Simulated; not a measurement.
# GaAs/InP: band offsets and transmission through a thin layer, part 2 of 5

Aim: the band alignment of GaAs/InP and what a thin layer of the second crystal passes. The lead is GaAs zinc blende(001) and the layer set into it InP zinc blende(001), on a common net of side 4.066 Å (+0.0 % and -3.5 % against typed lattice constants near PBE's). Layer spacings come from each crystal relaxed along the normal on that net, and the joins take bond lengths estimated from both crystals. The first steps treat the bulk crystals alone.

PBE DFT, plane waves, PAW files (the session's first sound run).

So far. Step 3 (The bulk crystal and its band edges, strain 0, crystal …): The searched edges give 0.154 eV, as on the mesh.

## 4. Relaxing along the normal, strain -0.0352, crystal InP zinc blende(001)

System of this step: InP. Symmetry: I-4m2, No. 119, tetragonal system. The conventional cell has a = 4.066 Å, b = 4.066 Å, c = 6.107 Å, α = 90.00°, β = 90.00°, γ = 90.00°. In has 4 P at 2.54 Å nearest. Nearest to P lie 4 In at 2.54 Å. Farther neighbours are not listed.

The crystal is held to the common net and relaxed along the normal.

input.yaml reads:

```yaml
crystal:
  lattice:
    - [4.066, 0.0, 0.0]
    - [0.0, 4.066, 0.0]
    - [0.0, 0.0, 6.1068653588]
  atoms:
    - { symbol: In, position: [0.0, 0.0, 0.0] }
    - { symbol: P, position: [0.5, 0.0, 0.25] }
    - { symbol: In, position: [0.5, 0.5, 0.5] }
    - { symbol: P, position: [0.0, 0.5, 0.75] }
kpoints:
  mp_grid: { grid: [6, 6, 4] }
scf:
  occupations: { method: fixed }
  max_iter: 120
hamiltonian:
  xc: pbe
output: {}
relax:
  f_tol: 0.01
  max_steps: 40
  cell: { fix: [a, b, angles] }
```

Run with:

```console
$ dft run input.yaml --threads 4 --pin off --max-ram 10240MiB --backend cpu --events-out ev --progress --plain --runs-dir out
```

Numbers of over 12 decimals in the logs are rounded to 6 here.

Log:

```text
[...]
Crystal: 4 atoms, lattice volume = 100.961 Å³
Basis set: ecut = 420 eV, 1973 PW (Γ), exchange–correlation on 60×60×90 points (8 copies of the dense FFT grid, shifted against one another)
Bands: 22, of which v1, the nominal top of the filled ones, is band 18 counted from 1 (17 counted from 0)
Symmetry: 16 space group operations
[...]
k-points: 30 of 144 (time reversal used)
[...]
SCF iter   1: F=—  HF=-12707.932385 eV  |F-HF|=—  |Δ(HF+E_count)|=         —  Δρ=1.75e-3  dr2=6.76e-3  ethr=1.77e-3  ⟨swp⟩=5.4  Hψ=2965  notcnv=0  defer=55
[...]
SCF iter   6: F=-12707.927245 eV  HF=-12707.927245 eV  |F-HF|=3.53e-8  |Δ(HF+E_count)|=   8.67e-7  Δρ=4.15e-6  dr2=1.61e-8  ethr=2.78e-10  ⟨swp⟩=5.6  Hψ=2628  notcnv=0
SCF 1 converged in 6 iterations: F = -12707.927245 eV  dr2 = 1.61e-8
[...]
relax step   1: F+E_penalty+E_count = -12707.92724455 eV  Δ(F+E_penalty+E_count) = +0.000e0 eV  max|allowed force component| = 1.908e-16 eV/Å  Δτ_max = 0.0000 Å  P = +3.025 GPa  Ω = 100.961 Å³  fix = [a, b, alpha, beta, gamma]  reactions: a +3.965, b +3.965 GPa  (6 SCF iters, dr2 threshold 1.00e-7 eV, accepted)
Crystal: 4 atoms, lattice volume = 102.179 Å³
Basis set: ecut = 420 eV, 1989 PW (Γ), exchange–correlation on 60×60×90 points (8 copies of the dense FFT grid, shifted against one another)
[...]
SCF iter   5: F=-12707.930593 eV  HF=-12707.930593 eV  |F-HF|=1.44e-7  |Δ(HF+E_count)|=   7.63e-7  Δρ=9.03e-6  dr2=8.27e-8  ethr=1.11e-9  ⟨swp⟩=5.0  Hψ=2457  notcnv=0
SCF 2 converged in 5 iterations: F = -12707.930593 eV  dr2 = 8.27e-8
relax step   2: F+E_penalty+E_count = -12707.93059271 eV  Δ(F+E_penalty+E_count) = -3.348e-3 eV  max|allowed force component| = 8.847e-17 eV/Å  Δτ_max = 0.0000 Å  P = +2.131 GPa  Ω = 102.179 Å³  energy of the carried Pulay correction = -2.938e-4 eV  fix = [a, b, alpha, beta, gamma]  reactions: a +3.287, b +3.287 GPa  (5 SCF iters, dr2 threshold 4.00e-7 eV, accepted)
Crystal: 4 atoms, lattice volume = 102.013 Å³
[...]
SCF iter   4: F=-12707.930727 eV  HF=-12707.930727 eV  |F-HF|=4.04e-9  |Δ(HF+E_count)|=   5.01e-8  Δρ=4.20e-6  dr2=2.32e-8  ethr=2.25e-10  ⟨swp⟩=5.0  Hψ=2542  notcnv=0
SCF 3 converged in 4 iterations: F = -12707.930727 eV  dr2 = 2.32e-8
relax step   3: F+E_penalty+E_count = -12707.93072654 eV  Δ(F+E_penalty+E_count) = -1.338e-4 eV  max|allowed force component| = 8.327e-17 eV/Å  Δτ_max = 0.0000 Å  P = +2.250 GPa  Ω = 102.013 Å³  energy of the carried Pulay correction = -2.541e-4 eV  fix = [a, b, alpha, beta, gamma]  reactions: a +3.376, b +3.376 GPa  (4 SCF iters, dr2 threshold 8.11e-8 eV, accepted)
[...]
SCF iter   1: F=—  HF=-12707.930971 eV  |F-HF|=—  |Δ(HF+E_count)|=         —  Δρ=1.95e-5  dr2=7.20e-8  ethr=8.50e-7  ⟨swp⟩=3.1  Hψ=4489  notcnv=0  defer=60
eigensolver tolerance schedule: the retry pair's looser diagonalisation over-reported the residual by 4246.06 of it (diagonalisation noise at an unbounded share of the residual, at the tolerance the schedule requests for it); recorded, not acted on — ethr = c·dr2/N_el stays at c = 1.0e-1
[...]
SCF iter   2: F=—  HF=-12707.930973 eV  |F-HF|=—  |Δ(HF+E_count)|=   1.72e-6  Δρ=9.19e-6  dr2=2.79e-8  ethr=2.00e-10  ⟨swp⟩=3.2  Hψ=1691  notcnv=0  defer=54
[...]
SCF iter   5: F=-12707.930974 eV  HF=-12707.930974 eV  |F-HF|=4.55e-11  |Δ(HF+E_count)|=  6.29e-10  Δρ=1.48e-7  dr2=3.45e-11  ethr=1.00e-12  ⟨swp⟩=3.6  Hψ=2803  notcnv=0
SCF 4 converged in 5 iterations: F = -12707.930974 eV  dr2 = 3.45e-11
relax step   4: F+E_penalty+E_count = -12707.93097354 eV  Δ(F+E_penalty+E_count) = -2.470e-4 eV  max|allowed force component| = 9.714e-17 eV/Å  Δτ_max = 0.0000 Å  P = +2.250 GPa  Ω = 102.013 Å³  fix = [a, b, alpha, beta, gamma]  reactions: a +3.376, b +3.376 GPa  stress off target by 3.62e-4 GPa on what of the cell is left free  SCF on the basis re-selected at this cell (its energy is not comparable with the rows above)  (5 SCF iters)
basis re-selected at this cell: Δ(F+E_penalty+E_count) = -2.470e-4 eV, ΔP = +0.000 GPa vs the last step (what re-selecting the basis moved, of the pressure what is left beyond the Pulay correction that the steps carried, after the strain that the cell walked since its last selection, with what the two solves' SCF thresholds leave and, on support functions, any second-order correction that the steps lacked; it is no m [...]
SCF converged after 5 iterations
Free energy (F): -12707.930974 eV
[...]
Internal energy: -12707.930974 eV  (E = F + TS)
E sigma→0 (E₀):  -12707.930974 eV
Fermi energy:    6.951307 eV
[...]
--- Stress (GPa, compression-positive) ---
        3.375626       0.000000      -0.000000
        0.000000       3.375626      -0.000000
       -0.000000       0.000000      -0.000362
  P = ⅓ Tr σ = 2.2503 GPa (22.503 kbar)
--- Relaxed structure (3 steps of the walk, 3 accepted, 1 SCFs on fresh bases) ---
[...]
cell:  # Å, volume = 102.0131 Å³
    - [4.066, 0, 0]
    - [0, 4.066, 0]
    - [0, 0, 6.170510]
  atoms:
    - { symbol: In, position: [0, 0, 0] }
    - { symbol: P, position: [0.500000, 0, 0.25] }
    - { symbol: In, position: [0.500000, 0.500000, 0.5] }
    - { symbol: P, position: [0, 0.500000, 0.75] }
```

Run time: 5.8 s. Hardware: 4 threads of Arm Neoverse V1, shared host; peak memory 0.38 GiB.

Step by step:

```
step  energy less that of the first step (eV)  largest force component (eV/Å)  pressure (GPa)  volume (Å³)
   1                                   0.0000                          0.0000            3.03       100.96
   2                                  -0.0033                          0.0000            2.13       102.18
   3                                  -0.0035                          0.0000            2.25       102.01
  4*                                  -0.0037                          0.0000            2.25       102.01
```

Relaxation steps marked * repeat the geometry before them on a plane-wave basis chosen anew for their cell, so energy and pressure can jump there.

The run keeps the 16 symmetry operations that it works with, so distortions that break them were not tested.

```
conventional cell, symmetrised  before  after  change
                         a (Å)   4.066  4.066  +0.0 %
                         b (Å)   4.066  4.066  +0.0 %
                         c (Å)   6.107  6.171  +1.0 %
              volume (Å³/atom)   25.24  25.50  +1.0 %
```

The relaxed structure:

```cif
data_structure
_symmetry_space_group_name_H-M 'P 1'
_symmetry_Int_Tables_number 1
_cell_length_a 4.0660
_cell_length_b 4.0660
_cell_length_c 6.1705
_cell_angle_alpha 90.000
_cell_angle_beta 90.000
_cell_angle_gamma 90.000
_cell_volume 102.01
loop_
_atom_site_label
_atom_site_type_symbol
_atom_site_fract_x
_atom_site_fract_y
_atom_site_fract_z
_atom_site_occupancy
In1 In 0.00000 0.00000 0.00000 1
P2 P 0.50000 0.00000 0.25000 1
In3 In 0.50000 0.50000 0.50000 1
P4 P 0.00000 0.50000 0.75000 1
```

This step gave:

* free energy: -12707.9310 eV
* Fermi energy: 6.951 eV
* pressure: 2.250 GPa

The cell grew by 1.0 % in volume.

## 5. The bulk crystal and its band edges, strain -0.0352, crystal InP zinc blende(001)

The band edges of the next crystal.

Edit input.yaml of step 4 so:

```diff
@@ -4,3 +4,3 @@
     - [0.0, 4.066, 0.0]
-    - [0.0, 0.0, 6.1068653588]
+    - [0.0, 0.0, 6.1705099427]
   atoms:
@@ -12,2 +12,3 @@
   mp_grid: { grid: [6, 6, 4] }
+  band_path: { path: [VBM, CBM], npoints: 24 }
 scf:
@@ -17,6 +18,7 @@
   xc: pbe
-output: {}
-relax:
-  f_tol: 0.01
-  max_steps: 40
-  cell: { fix: [a, b, angles] }
+output:
+  eigenvalues: true
+checkpoint:
+  write: InP.run
+  compress: false
+  write_wavefunctions: false
```

Log:

```text
[...]
Crystal: 4 atoms, lattice volume = 102.013 Å³
Basis set: ecut = 420 eV, 1989 PW (Γ)
Bands: 22, of which v1, the nominal top of the filled ones, is band 18 counted from 1 (17 counted from 0)
Symmetry: 16 space group operations
[...]
k-points: 30 of 144 (time reversal used)
[...]
SCF iter   1: F=—  HF=-12707.935812 eV  |F-HF|=—  |Δ(HF+E_count)|=         —  Δρ=1.70e-3  dr2=6.54e-3  ethr=1.77e-3  ⟨swp⟩=5.3  Hψ=2889  notcnv=0  defer=57
[...]
SCF iter   6: F=-12707.930976 eV  HF=-12707.930976 eV  |F-HF|=3.29e-8  |Δ(HF+E_count)|=   9.01e-7  Δρ=4.17e-6  dr2=1.63e-8  ethr=2.78e-10  ⟨swp⟩=7.6  Hψ=3078  notcnv=0
SCF 1 converged in 6 iterations: F = -12707.930976 eV  dr2 = 1.63e-8
[...]
SCF converged after 6 iterations
Free energy (F): -12707.930976 eV
[...]
Internal energy: -12707.930976 eV  (E = F + TS)
E sigma→0 (E₀):  -12707.930976 eV
Fermi energy:    6.951342 eV
[...]
--- Band table (eV; the first three rows and the last of 30) ---
  k-point 0: bands = [... 14 lower, 4.8334, 6.5811, 6.9513, 6.9513, 7.4435, 8.8926, 9.5222, 10.9101]
  k-point 1: bands = [... 14 lower, 5.0521, 5.0716, 6.4790, 6.4790, 8.8638, 9.0693, 9.7428, 10.4737]
  k-point 2: bands = [... 14 lower, 5.6620, 5.6620, 5.6620, 5.6620, 9.6198, 9.6198, 9.9371, 9.9371]
  k-point 29: bands = [... 14 lower, 3.9376, 3.9376, 3.9880, 3.9880, 10.7752, 10.7752, 10.8488, 10.8488]
```

It took 7 s on 4 threads; peak memory 0.36 GiB; 26 s of CPU time.

This step gave:

- gap on the k-mesh: 0.4922 eV
- gap on path: 0.4922 eV, by band count; negative where bands overlap

Levels at VBM (eV): -6.09, -2.12, -2.12, -0.37, 0.00, 0.00, 0.49, 1.94, 2.57, 3.96.

The searched edges give 0.492 eV, as on the mesh.

## 6. T(E) of the stack, stack GaAs 12 / InP 2, barrier thickness 3.29 Å

This step: PBE DFT, plane waves, PAW files; ballistic transmission by layer matching, the first crystal as both leads.

System of this step: GaAs (12) / InP (2). The cell holds 14 atoms: 6 As, 6 Ga, 1 P and 1 In. Its edges and angles: a = 4.066 Å, b = 4.066 Å, c = 20.452 Å, α = 84.3°, β = 84.3°, γ = 90.0°. Regions: 0: GaAs, 12 atoms (6 As and 6 Ga); 1: InP, 2 atoms (1 P and 1 In). The structure's axis is c.

The layer is set into the first crystal, whose middle serves as both leads. T(E) is solved over a window about the lead's gap, at the wavevectors (0, 0).

input.yaml reads:

```yaml
crystal:
  lattice:
    - [4.066, 0.0, 0.0]
    - [0.0, 4.066, 0.0]
    - [2.033, 2.033, 20.2490822754]
  atoms:
    - { symbol: As, position: [0.5, 0.0, 0.0] }
    - { symbol: Ga, position: [0.4646158683, 0.4646158683, 0.0707682635] }
    - { symbol: As, position: [-0.0707682635, 0.4292317365, 0.141536527] }
    - { symbol: Ga, position: [-0.1061523952, -0.1061523952, 0.2123047904] }
    - { symbol: As, position: [0.358463473, -0.141536527, 0.2830730539] }
    - { symbol: Ga, position: [0.3230793413, 0.3230793413, 0.3538413174] }
    - { symbol: As, position: [-0.2123047904, 0.2876952096, 0.4246095809] }
    - { symbol: Ga, position: [-0.2476889222, -0.2476889222, 0.4953778443] }
    - { symbol: As, position: [0.2169269461, -0.2830730539, 0.5661461078] }
    - { symbol: Ga, position: [0.1815428143, 0.1815428143, 0.6369143713] }
    - { symbol: As, position: [-0.3538413174, 0.1461586826, 0.7076826348] }
    - { symbol: Ga, position: [-0.3892254491, -0.3892254491, 0.7784508983] }
    - { symbol: P, position: [0.0811966287, -0.4188033713, 0.8376067427] }
    - { symbol: In, position: [0.0431053348, 0.0431053348, 0.9137893303] }
kpoints:
  mp_grid: { grid: [6, 6, 1] }
scf:
  occupations: { method: fermi_dirac, width: 0.02585 }
  max_iter: 120
hamiltonian:
  xc: pbe
output:
  eigenvalues: true
  transmission:
    leads: [[5, 7]]
    kpoints: [[0.0, 0.0]]
    e_range: [-1.58, 2.12]
    de: 0.05
  write_potential: true
  write_density: true
  volumetric_format: npy
```

Log:

```text
Warning: crystal.symmetry: narrowed to the stabiliser of the k-point mesh — unitary ops 4 → 1; excluded 3 operations that carry a point of the 6×6×1 mesh (shift [0, 0, 0]) off the mesh (the run samples exactly the mesh kpoints.mp_grid names, as under crystal.symmetry.detect: false, and its converged state has the mesh's symmetry, not the crystal's; ε∞, the Born charges and the force constants of a linear response (`dielectric:` by the response, `phonons.method: dfpt`) are averaged over those of the crystal's operations that the state keeps within a tolerance, where `mesh_tensors`, `unaveraged_element` or `gamma_mean_max_change_ev_ang2` stands beside them; [rest of the remark cut]
[...]
Crystal: 14 atoms, lattice volume = 334.765 Å³
Basis set: ecut = 420 eV, 6559 PW (Γ)
Bands: 112, of which v1, the nominal top of the filled ones, is band 93 counted from 1 (92 counted from 0)
Symmetry: 1 space group operations
k-points: 20 of 36 (time reversal used)
[...]
SCF iter   1: F=—  HF=-58193.001266 eV  |F-HF|=—  |Δ(HF+E_count)|=         —  Δρ=1.70e-3  dr2=2.38e-2  ethr=1.77e-3  ⟨swp⟩=6.3  Hψ=8441  notcnv=0  defer=16
[...]
SCF iter   7: F=-58192.988142 eV  HF=-58192.988142 eV  |F-HF|=3.24e-8  |Δ(HF+E_count)|=   1.60e-7  Δρ=3.21e-6  dr2=7.46e-8  ethr=5.38e-11  ⟨swp⟩=8.5  Hψ=11144  notcnv=0
SCF 1 converged in 7 iterations: F = -58192.988142 eV  dr2 = 7.46e-8
[...]
transmission: 4 of 28 steps passed
transmission: 12 of 28 steps passed
transmission: 20 of 28 steps passed
transmission: 28 of 28 steps passed
SCF converged after 7 iterations
Free energy (F): -58192.988142 eV
[...]
Internal energy: -58192.986725 eV  (E = F + TS)
E sigma→0 (E₀):  -58192.987434 eV
Entropy (-TS):   -0.001417 eV (-0.101 meV/atom)
Fermi energy:    7.631664 eV
[...]
--- Band table (eV; the first three rows and the last of 20) ---
  k-point 0: bands = [... 89 lower, 6.9954, 7.3967, 7.5004, 7.5852, 7.6737, 8.7960, 9.0173, 9.1816, ... 15 higher]
  k-point 1: bands = [... 89 lower, 6.8532, 6.9781, 7.0260, 7.5060, 8.7880, 9.1365, 9.2575, 9.3668, ... 15 higher]
  k-point 2: bands = [... 89 lower, 6.6153, 6.6347, 6.8942, 7.3241, 8.5352, 8.8142, 9.1324, 9.4532, ... 15 higher]
  k-point 19: bands = [... 89 lower, 4.8535, 4.8720, 5.0309, 5.0379, 8.9048, 9.1518, 9.4136, 9.4415, ... 15 higher]
--- Transmission ---
  basis      : 145 plane waves across, 28 finite elements along
  points     : 1, as listed
  energies   : 75 from -1.580000 to 2.120000 eV about the Fermi level, 0.050000 eV apart; the leads are filled to 0.000000 eV, and channels, transmission and decay are at 0.020000 eV
  crystal 0  : As1Ga1, at the sites [5, 7], period 2.8660 Å, over 17.20 Å; its Hamiltonian steps by up to 3.2 meV
    offset         : up to 0.0000 Å between an atom of the period and one for which it stands
    channels       : 0.000000e0 a spin
    conductance    : none, the energies end too early or step too widely for 300 K: set another output.transmission.e_range or a lower de, or, where they end at an eighth of basis.ecutwfc, a higher one
    slowest decay  : 0.0074 /Å at (0.0000, 0.0000)
  junction   : crystal 0 to crystal 0, 7.88 to 25.26 Å
    transmission   : 0.000000e0 a spin
[...]
```

Wall time 37 s (4 threads); peak memory 1.4 GiB.

This step gave:

| Quantity | Value |
| --- | --- |
| free energy | -58192.9881 eV |
| Fermi energy | 7.632 eV |
| potential step in the lower lead | 3.2 meV |
| slowest decay in the lead, at its filling level | 0.0074 Å⁻¹ |

One spin. The transmission, mean over the listed wavevectors by energy, zero at the Fermi level:

```
energy (eV)  transmission, mean over the listed wavevectors
     -1.380                                            1.88
     -1.180                                            1.97
     -0.980                                            2.05
     -0.780                                            2.12
     -0.580                                            2.19
     -0.380                                            2.23
     -0.330                                            2.23
     -0.180                                            2.10
      0.020                                               0
      0.070                                           0.998
      0.220                                           0.984
      0.420                                           0.974
      0.620                                           0.961
      0.820                                           0.928
      1.020                                           0.749
      1.220                                           0.229
      1.420                                           0.874
      1.620                                            1.38
      1.820                                            1.42
      2.020                                            1.42
```

Lower lead, k parallel (0, 0); values up to 1.5 1/Å, a degenerate pair printed once or twice; energies at which all values exceed this have no row. Im kz of the slowest decaying states against energy, zero at the Fermi level:

```
energy (eV)  decay 1 (Å⁻¹)  decay 2 (Å⁻¹)  decay 3 (Å⁻¹)  decay 4 (Å⁻¹)
    -1.4800          0.813              -              -              -
    -1.2300          0.776              -              -              -
    -0.9800          0.738           1.49           1.49              -
    -0.7300          0.698           1.48              -              -
    -0.4800          0.655           1.46           1.46              -
    -0.2300          0.610           1.44           1.44              -
     0.0200        0.00745          0.114          0.114          0.560
     0.2700          0.179          0.179          0.506           1.40
     0.5200          0.217          0.217          0.445           1.39
     0.7700          0.242          0.242          0.374           1.37
     1.0200          0.258          0.258          0.284           1.35
     1.2700          0.142          0.267          0.268           1.33
     1.5200         0.0312          0.271          0.272           1.31
     1.7700          0.271          0.271           1.29              -
     2.0200          0.265          0.265           1.27           1.27
```

Lower lead, k parallel (0, 0). The Re kz of states that move upwards by energy, zero at the Fermi level:

```
energy (eV)  channel 1 (Å⁻¹)  channel 2 (Å⁻¹)  channel 3 (Å⁻¹)
      -1.58           -0.510           -0.510           -0.197
      -1.43           -0.467           -0.466           -0.178
      -1.33           -0.438           -0.438           -0.165
      -1.18           -0.397           -0.397           -0.146
      -1.08           -0.370           -0.369           -0.133
      -0.93           -0.329           -0.329           -0.114
      -0.83           -0.301           -0.301           -0.101
      -0.68           -0.259           -0.259          -0.0819
      -0.58           -0.230           -0.230          -0.0691
      -0.43           -0.183           -0.183          -0.0498
      -0.28           -0.127           -0.127          -0.0302
      -0.18          -0.0754          -0.0749          -0.0164
      -0.03                -                -                -
       0.02                -                -                -
       0.07          0.00804                -                -
       0.22           0.0301                -                -
       0.32           0.0433                -                -
       0.47           0.0628                -                -
       0.57           0.0758                -                -
       0.72           0.0952                -                -
       0.82            0.108                -                -
       0.97            0.128                -                -
       1.12            0.148                -                -
       1.22            0.161                -                -
       1.37           -0.853            0.182            0.996
       1.47           -0.748            0.196                -
       1.62            -1.03           -0.659            0.217
       1.72           -0.981           -0.612            0.232
       1.87           -0.922           -0.551            0.255
       1.97           -0.888           -0.513            0.272
       2.12           -0.841           -0.459            0.300
```

At the listed wavevectors the lead's channels close after -0.13 eV and open again at +0.07 eV (grid energies). At +0.27 eV, 0.2 eV over the upper of these grid energies, the mean transmission is 0.98, and at -0.33 eV it is 2.2. In the worse lead the potential repeats within 3.2 meV, which the program lets pass.

(Part 2 of 5 ends here.)

[Logs are printed without paths, hosts, clocks, repeated set-up lines and the standing remarks that a program may print on its own settings, such as how far it seeks lower states.]

[Hosts, paths, dates, database ids (printed as entryN), source tags and the programs' standing remarks are cut or masked in the printed files.]
